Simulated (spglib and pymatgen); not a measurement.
KSbO3: trigonal, a = 5.3978 Å, b = 5.3978 Å, c = 18.2673 Å, α = 90.00°, β = 90.00°, γ = 120.00°.

Compute d for (-1 2 0) and (1 -2 2) and their interplanar angle.

d(-1 2 0) = 2.699 Å, d(1 -2 2) = 2.588 Å, angle between normals 163.5°; both lie in the zone [210].

Compute d for (010) and (1 -1 2) and their interplanar angle.

d(010) = 4.675 Å, d(1 -1 2) = 4.161 Å, angle between normals 116.4°; both lie in the zone [2 0 -1].

Compute d for (2 3 -1) and (203) and their interplanar angle.

d(2 3 -1) = 1.071 Å, d(203) = 2.182 Å, angle between normals 43.3°; both lie in the zone [9 -8 -6].

Structure: Materials Project mp-547792, relaxed with DFT. By spglib and pymatgen, symprec 0.01 Å.
